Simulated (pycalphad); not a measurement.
Computed with pycalphad from the COST 507 light-alloy database (1999), at 1 atm. No gas phase is included, though pure Mg would boil below 1650 K. These are 1990s assessments: newer ones move some temperatures and phases. Kinetics are ignored, which matters at the lower temperatures.

How does the equilibrium phase assembly of Mg-31.86Cu-9.021Al (wt.%) change on cooling from 1650 K to 350 K?


```json
[
 {"T (K)": "879.3", "phases above": "liquid", "phases below": "LAVES_C15 + liquid"},
 {"T (K)": "801.3", "phases above": "LAVES_C15 + liquid", "phases below": "hcp + LAVES_C15 + liquid"},
 {"T (K)": "800.8", "phases above": "hcp + LAVES_C15 + liquid", "phases below": "hcp + LAVES_C15"},
 {"T (K)": "553.1", "phases above": "hcp + LAVES_C15", "phases below": "hcp + LAVES_C15 + LAVES_C36"}
]
```
Changes were sought between steps of 25 K, so a narrower field can be missed.

Database names, with the compositions (at.%) that they take in these runs: LAVES_C15: Cu 40-44 Mg 33 Al 23-26; LAVES_C36: Cu 36-38 Mg 33 Al 29-31.
